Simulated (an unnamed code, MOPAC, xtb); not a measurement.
Spectroscopic constants of MgS+, multiplicity 2 (lowest of 2S+1 = 2, 4 at CCSD(T)/def2-TZVPP on PBE0 minima; our sources give no spin for the ground state, which may be another).

Constants: fifth-degree fit in 1/R to seven points, most abundant isotopes. In def2 and cc sets the state is the lowest found near the PBE0 minimum, followed along R.

Programs: unnamed code (Gaussian basis) for Hartree–Fock, density functionals and correlated methods; MOPAC for AM1 (differences of heats of formation); xtb for the GFN methods.  The GFN methods have no spin term and hold the electronic entropy of 300 K.

```csv
level,r_e (Å),ω_e (cm⁻¹),ω_e x_e (cm⁻¹),α_e (cm⁻¹)
AM1,2.146,448,1.0,0.00074
GFN1-xTB,2.163,520,4.2,0.0027
GFN2-xTB,2.228,440,3.3,0.0027
SVWN5/def2-TZVPP,2.237,471,2.2,0.0016
PBE/def2-TZVPP,2.263,456,2.2,0.0016
r2SCAN/def2-TZVPP,2.245,480,2.2,0.0015
B97M-V/def2-TZVPP,2.241,477,2.3,0.0016
B3LYP/def2-TZVPP,2.255,463,2.3,0.0016
PBE0/def2-TZVPP,2.243,478,2.2,0.0015
BHLYP/def2-TZVPP,2.236,486,2.2,0.0015
CAM-B3LYP/def2-TZVPP,2.233,485,2.2,0.0015
wB97X-V/def2-TZVPP,2.232,497,1.9,0.0014
wB97M-V/def2-TZVPP,2.236,489,2.0,0.0014
B2PLYP/def2-TZVPP,2.251,472,1.8,0.0015
```

Correlated levels freeze the inner cores; with def2 sets outer-core shells near the valence are correlated too. The state that AM1 reach isn't checked.

Doubts at one or more of the structures used: a spin-contaminated determinant (AM1).

The unnamed code is a program for electronic structure.
